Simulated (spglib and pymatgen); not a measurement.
## Be3N2: one structure

```cif
data_Be6N4
_chemical_formula_sum 'Be6 N4'
_space_group_name_H-M_alt 'P63/mmc'
_space_group_IT_number 194
_space_group_name_Hall '-P 6c 2c'
_cell_length_a 2.84168
_cell_length_b 2.84168
_cell_length_c 9.74684
_cell_angle_alpha 90.000
_cell_angle_beta 90.000
_cell_angle_gamma 120.000
loop_
_atom_site_label
_atom_site_type_symbol
_atom_site_symmetry_multiplicity
_atom_site_Wyckoff_symbol
_atom_site_fract_x
_atom_site_fract_y
_atom_site_fract_z
_atom_site_occupancy
Be1 Be 4 f 0.33333 0.66667 0.07849 1
Be2 Be 2 b 0.00000 0.00000 0.25000 1
N1 N 2 a 0.00000 0.00000 0.00000 1
N2 N 2 c 0.33333 0.66667 0.25000 1
```

### Question
List the strongest reflections for Cu Kα1 radiation (λ = 1.54056 Å).

### Answer
Simulated powder pattern, Cu Kα1, λ = 1.54056 Å (kinematic, ideal powder, no thermal factors, no anomalous dispersion; the 30 strongest lines at most, above 1 %, up to 2θ = 90°):

```json
[
 {"2θ (°)": "36.48", "I/Imax (%)": "9.1", "hkl": "(1 0 -1 0)"},
 {"2θ (°)": "36.86", "I/Imax (%)": "52", "hkl": "(0004)"},
 {"2θ (°)": "37.67", "I/Imax (%)": "100", "hkl": "(1 0 -1 1)"},
 {"2θ (°)": "41.05", "I/Imax (%)": "29", "hkl": "(1 0 -1 2)"},
 {"2θ (°)": "52.83", "I/Imax (%)": "26", "hkl": "(1 0 -1 4)"},
 {"2θ (°)": "56.61", "I/Imax (%)": "5.5", "hkl": "(0006)"},
 {"2θ (°)": "60.54", "I/Imax (%)": "22", "hkl": "(1 0 -1 5)"},
 {"2θ (°)": "65.66", "I/Imax (%)": "51", "hkl": "(1 1 -2 0)"},
 {"2θ (°)": "69.24", "I/Imax (%)": "13", "hkl": "(1 0 -1 6)"},
 {"2θ (°)": "77.74", "I/Imax (%)": "18", "hkl": "(1 1 -2 4)"},
 {"2θ (°)": "78.24", "I/Imax (%)": "7.3", "hkl": "(2 0 -2 1)"},
 {"2θ (°)": "78.43", "I/Imax (%)": "1.9", "hkl": "(0008)"},
 {"2θ (°)": "78.93", "I/Imax (%)": "5.3", "hkl": "(1 0 -1 7)"},
 {"2θ (°)": "89.06", "I/Imax (%)": "5.4", "hkl": "(2 0 -2 4)"},
 {"2θ (°)": "89.73", "I/Imax (%)": "6.9", "hkl": "(1 0 -1 8)"}
]
```

Structure: Materials Project mp-6977, relaxed with DFT. (spglib and pymatgen; tolerance 0.01 Å.)
